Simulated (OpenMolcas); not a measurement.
System: [ErBr6]3-, a model complex in vacuum: octahedral, Er–Br 2.79 Å; shape imposed, not necessarily the one it adopts.

```xyz
7

Er     0.0000     0.0000     0.0000
Br     2.7870     0.0000     0.0000
Br    -2.7870     0.0000     0.0000
Br     0.0000     2.7870     0.0000
Br     0.0000    -2.7870     0.0000
Br     0.0000     0.0000     2.7870
Br     0.0000     0.0000    -2.7870
```

Total charge -3.

Task: Write the OpenMolcas input for a CASSCF on the 4f orbitals of Er, averaged over all states of the highest spin that this space holds, in ANO-RCC-VDZP on Er and ANO-RCC-VDZ on Br with RICD, no symmetry, and integrals for a later spin-orbit step. Starting orbitals come from a file.

Result: Er3+ has 11 active electrons in 7 orbitals; the highest spin is the quartet, with 35 states.

```
&GATEWAY
Coord
7
Angstrom
Er     0.000000     0.000000     0.000000
Br     2.787000     0.000000     0.000000
Br    -2.787000     0.000000     0.000000
Br     0.000000     2.787000     0.000000
Br     0.000000    -2.787000     0.000000
Br     0.000000     0.000000     2.787000
Br     0.000000     0.000000    -2.787000
Basis = Er.ANO-RCC-VDZP, Br.ANO-RCC-VDZ
Group = NoSym
NoMove
RICD
AMFI
AngMom = 0.0 0.0 0.0
&SEWARD
* start.h5: active orbitals start as Er1 4f, inactive ones as the lowest guess orbitals orthogonal to them
&RASSCF
FileOrb = start.h5
Spin = 4
NActEl = 11 0 0
Inactive = 135
RAS2 = 7
CIRoot = 35 35 1
Iter = 200 100
OrbListing = nothing
PrWf = 0.1
```

This input converged in 17 iterations.
